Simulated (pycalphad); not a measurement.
An equivalent pycalphad script:

```python
from pycalphad import Database, equilibrium, calculate, variables as v
import numpy as np
db = Database('COST507.tdb')
comps = ['CU', 'ZN', 'VA']
phases = ['BCC_B2', 'CUZN_GAMMA', 'FCC_A1', 'HCP_A3', 'HCP_ZN', 'LIQUID']
eq = equilibrium(db, comps, phases, {v.X('ZN'): 0.249, v.T: np.arange(1450, 349, -50), v.P: 101325, v.N: 1}, output=['HM', 'SM'])
```

Computed with pycalphad from the COST 507 light-alloy database (1999), at 1 atm. No gas phase is included, though pure Zn would boil below 1450 K. The database dates from 1999; later assessments differ in places, in temperatures and in the compounds included. Amounts are mole fractions of atoms. Kinetics are ignored, which matters at the lower temperatures.

Results at three of the temperatures:

```
T = 1000.00 K, P = 101325 Pa, N = 1 mol of atoms
G = -58893 J/mol, H = 12648 J/mol, S = 71.54 J/(mol K)  (SER reference)
chemical potentials (J/mol): Cu -50353, Zn -84647
phase             fraction      x(Cu)      x(Zn)
FCC_A1              1.0000     0.7510     0.2490
```

```
T = 900.00 K, P = 101325 Pa, N = 1 mol of atoms
G = -51889 J/mol, H = 9740 J/mol, S = 68.48 J/(mol K)  (SER reference)
chemical potentials (J/mol): Cu -43711, Zn -76556
phase             fraction      x(Cu)      x(Zn)
FCC_A1              1.0000     0.7510     0.2490
```

```
T = 700.00 K, P = 101325 Pa, N = 1 mol of atoms
G = -38884 J/mol, H = 4043 J/mol, S = 61.32 J/(mol K)  (SER reference)
chemical potentials (J/mol): Cu -31399, Zn -61457
phase             fraction      x(Cu)      x(Zn)
FCC_A1              1.0000     0.7510     0.2490
```

Changes of the phase set, refined by bisection:

```
T (K)   phases above  phases below
------  ------------  ------------
1247.1        liquid  fcc + liquid
1220.0  fcc + liquid           fcc
```

FCC_A1 is fcc. In Cu-Zn the hcp model also describes the ε phase near CuZn₄.
